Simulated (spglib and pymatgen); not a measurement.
Film: LuSF, R-3m, hexagonal axes (No. 166), a = b = 3.9257 Å, c = 24.5663 Å, α = β = 90.00°, γ = 120.00°.

Substrate: Al2O3, R-3c, hexagonal axes (No. 167), a = b = 4.8050 Å, c = 13.1162 Å, α = β = 90.00°, γ = 120.00°; face (110).

Task: How well do low-index faces of LuSF match Al2O3 (110)? Give a small common cell within about 3 % in length and 1 % in angle.

Result: Several could match; the one computed here: lattice matching after Zur and McGill, cells up to 250 Å², about 3 % in length and 1 % in angle, strain as put on the film; geometry alone, chemistry at the interface ignored.

```json
[
 {"film face": "(001)", "film meshes": "16", "substrate meshes": "6", "area (Å²)": "218.3", "side 1 (Å)": "10.36", "side 2 (Å)": "21.30", "angle (°)": "81.8", "strain 1 (%)": "-0.3", "strain 2 (%)": "+2.5"},
 {"film face": "(100)", "film meshes": "none", "substrate meshes": "–", "area (Å²)": "–", "side 1 (Å)": "–", "side 2 (Å)": "–", "angle (°)": "–", "strain 1 (%)": "–", "strain 2 (%)": "–"},
 {"film face": "(110)", "film meshes": "none", "substrate meshes": "–", "area (Å²)": "–", "side 1 (Å)": "–", "side 2 (Å)": "–", "angle (°)": "–", "strain 1 (%)": "–", "strain 2 (%)": "–"},
 {"film face": "(012)", "film meshes": "none", "substrate meshes": "–", "area (Å²)": "–", "side 1 (Å)": "–", "side 2 (Å)": "–", "angle (°)": "–", "strain 1 (%)": "–", "strain 2 (%)": "–"}
]
```

Al2O3: Coordinates from mp-1143 of the Materials Project (computed, not measured).

The structure is the DFT-relaxed one (GGA, GGA+U or r2SCAN) of Materials Project entry mp-555850. By spglib and pymatgen, symprec 0.01 Å.
